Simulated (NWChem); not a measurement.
A series in which one site is exchanged, each optimised at PBE0/def2-SVP with NWChem, gas phase unless a solvent is named. All stand in one matching conformer (torsions within 35°), which need not be the lowest. This build's default masses of Se (78.918 u) and Br (79.917 u) are each other's, which moves their modes by up to 0.6 %.

A: C=[CH][Al]([F])[F] (C2H3AlF2; site = F)
B: C=[CH][Al]([F])[Cl] (C$_{2}$H$_{3}$AlClF; site = Cl)
C: C=[CH][Al]([F])[Br] (C$_{2}$H$_{3}$AlBrF; site = Br)
D: [CH](=C)[AlH][F] (C2H4AlF; site = H)

Task: Rank them by dipole (D), PBE0/def2-SVP, lowest first.

Result: D (2.04), C (2.36), B (2.39), A (2.43)
